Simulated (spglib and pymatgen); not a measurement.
Space group P4/mbm (No. 127); a = 7.477 Å, b = 7.477 Å, c = 4.571 Å, α = 90.00°, β = 90.00°, γ = 90.00°

| atom | site | symmetry | x | y | z |
|---|---|---|---|---|---|
| La | 4h | m.2m | 0.1782 | 0.3218 | 0.5000 |
| Sc | 2a | 4/m.. | 0.0000 | 0.0000 | 0.0000 |
| Si | 4g | m.2m | 0.3830 | 0.1170 | 0.0000 |

Q: Decompose the zone-centre vibrations into irreducible representations and say which are IR or Raman active.

A: Point group 4/mmm, 10 atoms in the primitive cell, 30 modes. Γ = 2A1g + 2A2g + 2B1g + 2B2g + 2Eg + A1u + 3A2u + 2B1u + 6Eu. Acoustic: A2u + Eu. IR active: 2A2u + 5Eu. Raman active: 2A1g + 2B1g + 2B2g + 2Eg. Silent: 2A2g + A1u + 2B1u. (Labels as in phonopy's character tables, standard setting.)

The structure is the DFT-relaxed one (GGA, GGA+U or r2SCAN) of Materials Project entry mp-1205647. Worked out with spglib and pymatgen to 0.01 Å.
